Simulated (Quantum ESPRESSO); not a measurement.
Field gradients of Rb3LuCl6 from the PAW reconstruction of the field gradient on a scalar-relativistic PBE ground state (a modified build of Quantum ESPRESSO, JTH datasets), 25 Ha, k-mesh 4×4×4 through Γ:

```xyz
10
Lattice="0.0000 5.6921 5.6921 5.6921 0.0000 5.6921 5.6921 5.6921 0.0000" Properties=species:S:1:pos:R:3 pbc="T T T"
Rb     8.5381     8.5381     8.5381
Rb     2.8460     2.8460     2.8460
Rb     5.6921     5.6921     5.6921
Lu     0.0000     0.0000     0.0000
Cl     2.5798     5.6921     5.6921
Cl     8.8044     5.6921     5.6921
Cl     5.6921     2.5798     5.6921
Cl     5.6921     8.8044     5.6921
Cl     5.6921     5.6921     2.5798
Cl     5.6921     5.6921     8.8044
```
The geometry is a computed Materials Project entry, not a measured one. It is Rb3LuCl6 in Fm-3m; whether this form has been observed was not checked. Stability against distortions was not tested. Forces on the atoms reach 0.24 eV/Å at this level. The run has no spin polarisation.

Vzz is the sum of three terms, each taken along its main axis: the smooth valence density, the ions (nucleus and frozen core) with the augmentation charges of all other spheres, and the all-electron minus smooth density in the atom's own sphere. The split hangs on the datasets.  Cores are frozen. Against all-electron runs on small test molecules, this scheme's |Vzz| missed by −3 to −9 % on Cl.

```json
[
 {"site": "Cl (atoms 5, 6, 7, 8, 9, 10)", "smooth valence density": "-0.254", "ions and other spheres": "0.274", "own sphere": "…", "Vzz (a.u.)": "…"}
]
```

Task: Fill in the missing entries.

Result: 
- Cl (atoms 5, 6, 7, 8, 9, 10), own sphere: 0.338
- Cl (atoms 5, 6, 7, 8, 9, 10), Vzz (a.u.): 0.357
